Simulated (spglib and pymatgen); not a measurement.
```cif
data_Al4Nd4Pt4
_chemical_formula_sum 'Nd4 Al4 Pt4'
_space_group_name_H-M_alt 'Pnma'
_space_group_IT_number 62
_space_group_name_Hall '-P 2ac 2n'
_cell_length_a 7.18965
_cell_length_b 4.47766
_cell_length_c 7.79913
_cell_angle_alpha 90.000
_cell_angle_beta 90.000
_cell_angle_gamma 90.000
loop_
_space_group_symop_operation_xyz
  'x, y, z'
  '-x, -y, -z'
  '-x+1/2, -y, z+1/2'
  'x+1/2, y, -z+1/2'
  'x+1/2, -y+1/2, -z+1/2'
  '-x+1/2, y+1/2, z+1/2'
  '-x, y+1/2, -z'
  'x, -y+1/2, z'
loop_
_atom_site_label
_atom_site_type_symbol
_atom_site_symmetry_multiplicity
_atom_site_Wyckoff_symbol
_atom_site_fract_x
_atom_site_fract_y
_atom_site_fract_z
_atom_site_occupancy
Nd1 Nd 4 c 0.02880 0.25000 0.68174 1
Al1 Al 4 c 0.14378 0.25000 0.06752 1
Pt1 Pt 4 c 0.28426 0.25000 0.38860 1
```

Do the factor-group analysis of the Γ-point phonons.

Point group mmm, 12 atoms in the primitive cell, 36 modes. Γ = 6Ag + 3B1g + 6B2g + 3B3g + 3Au + 6B1u + 3B2u + 6B3u. Acoustic: B1u + B2u + B3u. IR active: 5B1u + 2B2u + 5B3u. Raman active: 6Ag + 3B1g + 6B2g + 3B3g. Silent: 3Au. (Labels as in phonopy's character tables, standard setting.)

Structure: Materials Project mp-568130, relaxed with DFT. (spglib and pymatgen; tolerance 0.01 Å.)
